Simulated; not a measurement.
Species: CH2BBr2, net charge 0, doublet state. It need not be the lowest isomer of its formula. 
Structure (B3LYP-D3(BJ)/def2-TZVP minimum search):
```xyz
6

B     -0.6592     0.0537    -0.0284
C     -2.1597     0.1758    -0.0930
Br     0.4489     1.6274    -0.0820
Br     0.1716    -1.6779     0.1087
H     -2.6566     1.1356    -0.1704
H     -2.8098    -0.6906    -0.0651
```
Charge 0, spin multiplicity 2.

Computed values are from the program. Cores are frozen in the correlated levels unless marked. UHF or UKS for open shells. Spin-orbit coupling is left out. Frozen are the shells of the preceding noble gas and the d and f shells that filled before the atom's block. No relativistic terms. CBS marks a two-point X^-3 extrapolation of the correlation energy; Hartree-Fock from the larger set. [CCSD(T)-MP2]/basis is that difference in the basis named.

- atomisation energy De: 485.0 kcal/mol at RI-MP2/CBS(aug-cc-pVTZ,aug-cc-pVQZ)+[CCSD(T)-MP2]/aug-cc-pVTZ
- total energy: -5209.4358 Eh at RI-MP2/CBS(aug-cc-pVTZ,aug-cc-pVQZ)+[CCSD(T)-MP2]/aug-cc-pVTZ
- dipole moment: 1.73 D at CCSD(T)/aug-cc-pVDZ
- T1 diagnostic: 0.016 at CCSD/aug-cc-pVTZ
